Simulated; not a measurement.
The crystal is K3SBr (antiperovskite) (Pm-3m).

It takes space group Pm-3m (No. 221, cubic). Conventional cell: a = 5.796 Å, b = 5.796 Å, c = 5.796 Å, α = 90.00°, β = 90.00°, γ = 90.00°. Nearest to Br lie 12 K at 4.10 Å. S has 6 K at 2.90 Å nearest. Nearest to K lie 2 S at 2.90 Å and 8 K at 4.10 Å and 4 Br at 4.10 Å. It derives from K3SF. Farther neighbours and most contacts between anions are not listed.

```
Br S K
1.0
     5.79642    0.00000    0.00000
     0.00000    5.79642    0.00000
     0.00000    0.00000    5.79642
Br S K
1 1 3
Direct
  0.00000 0.00000 0.00000
  0.50000 0.50000 0.50000
  0.50000 0.50000 0.00000
  0.50000 0.00000 0.50000
  0.00000 0.50000 0.50000
```

The structure was relaxed with PBEsol-D3(BJ). The runs that relaxed it are not among those shown. PAW set soft_2, made with PBE.

Gaps computed with an electronic-structure code without a self-energy: PBEsol 1.70 eV and HSE06 2.68 eV.

Question: What gap should G0W0 on PBEsol give (2×2×2 mesh, 442 empty bands, screening to 100 eV, default PAW files)?

About 3.22 eV: on its mesh the run moves the gap from 1.66 eV by +1.56 eV. Among the scalar-relativistic levels given, HSE06 is nearest (−0.54 eV). Bands and cutoff are finite, so the gap is not at the basis limit. The miss can reach some tenths of an eV and take either sign; the mesh is an error of its own. The 2×2×2 mesh is coarse for this cell (its supercell is 12 Å along the shortest edge). The RPA ε∞ on it, from the PBEsol start, is 3.11; such meshes misread the long-range screening, most where the gap is narrow. The many-body steps are scalar-relativistic: spin-orbit coupling is not in them. The program marks a band-edge row as in doubt, so the gap is less sure than its digits.

Measured cost of this study's runs, whether or not they are used above (K3SBr, 5 atoms, cutoff 420 eV), all on 4 threads of Arm Neoverse V2, shared host:

| run | level | k-mesh | empty bands | screening cutoff | frequencies | wall time |
| --- | --- | --- | --- | --- | --- | --- |
| SCF and bands | PBEsol | 4×4×4 | – | – | – | 2.1 s |
| G0W0 | PBEsol | 2×2×2 | 442 | 100 eV | contour deformation | 19 s |
| SCF and bands | HSE06 | 4×4×4 | – | – | – | 35 s |

[Paths, hosts, dates, memory and timing lines, banners, echoed tables and standing remarks are left out of the program output.]

[Logs are printed without paths, hosts, clocks, repeated set-up lines and the standing remarks that a program may print on its own settings, such as how far it seeks lower states.]

[Runs of the session that timed out or met a known fault of the program may be left out.]

[Cells called generated may have been cut or substituted from an entry of the Crystallography Open Database or the Materials Project.]

[Hosts, paths, dates, database ids (printed as entryN), source tags and the programs' standing remarks are cut or masked in the printed files.]
